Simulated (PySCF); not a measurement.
Gas-phase reaction: 6 SiHF2 → 3 SiH2F2 + 2 SiF3 + Si

Computed with PySCF and rigid-rotor harmonic-oscillator thermochemistry at 1 bar. † marks an energy on the PBE0/def2-TZVP geometry and frequencies; other levels use their own. MP2 and CCSD(T) freeze the core. 6-31G* has spherical d functions here. Open shells (unrestricted): SiHF2 (multiplicity 2), SiF3 (multiplicity 2), Si (multiplicity 3, electronic degeneracy 9); the rest are closed-shell singlets. Spin-orbit splitting is ignored; it lowers the true energy and changes the entropy of Si. B3LYP is the form with VWN-RPA correlation. SiHF2: computed as isolated molecules; such fragments, hydroxides, amides, oligomers or adducts are transient or little studied in the gas. MP2 isn't extrapolated to the basis-set limit; its ΔH°(298 K) is -348.3 kJ in def2-SVP and -337.1 kJ in def2-TZVPP. CCSD(T) isn't extrapolated to the basis-set limit; its ΔH°(298 K) is -359.7 kJ in def2-SVP and -349.6 kJ in def2-TZVPP. The harmonic model lacks anharmonicity and excited electronic states, which grow with temperature; levels with a mode under 35 cm⁻¹ are left out.

```csv
level,"ΔE electronic, kJ","ΔH°(298 K), kJ","ΔS°(298 K), J/K","ΔG°(600 K), kJ"
B3LYP/6-31G*,-334,-316,-110,-250
B3LYP/def2-TZVP†,-303,-286,-110,-220
CCSD(T)/def2-SVP†,-377,-360,-110,-294
CCSD(T)/def2-TZVPP†,-367,-350,-110,-283
HF/6-31G*,-353,-336,-111,-270
MP2/def2-SVP†,-365,-348,-110,-282
MP2/def2-TZVPP†,-354,-337,-110,-271
PBE0/def2-TZVP,-294,-277,-110,-211
r2SCAN/def2-TZVP†,-279,-262,-110,-196
```
ΔH° is lowest at CCSD(T)/def2-SVP† and highest at r2SCAN/def2-TZVP†. No reference value is set beside these.
